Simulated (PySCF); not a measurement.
Homolysis of single bonds, series Al Br-NH2. Gas-phase values, no solvent. Strings in code marks are SMILES.

The highest occupied spin orbital from two functionals at the same geometries (PBE0-D3(BJ)/def2-TZVP), both in PySCF: PBE-D3(BJ)/def2-TZVP and ωB97X-D3(BJ)/def2-TZVP. 

```
species                              PBE-D3(BJ)/def2-TZVP (eV)  ωB97X-D3(BJ)/def2-TZVP (eV)
-----------------------------------  -------------------------  ---------------------------
radical fragment (`[Br][Al][Br]`)                        -5.55                        -8.66
radical fragment (`[NH2]`)                               -7.06                       -11.37
radical fragment (`[NH2][Al][Br]`)                       -5.08                        -8.23
radical fragment (`[NH2][Al][NH2]`)                      -4.45                        -7.60
```

Over these rows, drawn at random from the members with no instability flagged (it was tested for open shells, ions and some series alone), PBE minus ωB97X-D3(BJ): mean +3.43 eV, from +3.11 eV to +4.31 eV.
